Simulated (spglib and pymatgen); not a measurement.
LuZn in Pm-3m

```cif
data_LuZn
_chemical_formula_sum 'Lu1 Zn1'
_space_group_name_H-M_alt 'Pm-3m'
_space_group_IT_number 221
_space_group_name_Hall '-P 4 2 3'
_cell_length_a 3.45579
_cell_length_b 3.45579
_cell_length_c 3.45579
_cell_angle_alpha 90.000
_cell_angle_beta 90.000
_cell_angle_gamma 90.000
loop_
_atom_site_label
_atom_site_type_symbol
_atom_site_symmetry_multiplicity
_atom_site_Wyckoff_symbol
_atom_site_fract_x
_atom_site_fract_y
_atom_site_fract_z
_atom_site_occupancy
Lu1 Lu 1 a 0.00000 0.00000 0.00000 1
Zn1 Zn 1 b 0.50000 0.50000 0.50000 1
```

**Question.** Do the factor-group analysis of the Γ-point phonons.

**Answer.** Point group m-3m, 2 atoms in the primitive cell, 6 modes. Γ = 2T1u. Acoustic: T1u. IR active: T1u. Raman active: none. Silent: none. (Labels as in phonopy's character tables, standard setting.)

The structure is the DFT-relaxed one (GGA, GGA+U or r2SCAN) of Materials Project entry mp-11496. Worked out with spglib and pymatgen to 0.01 Å.
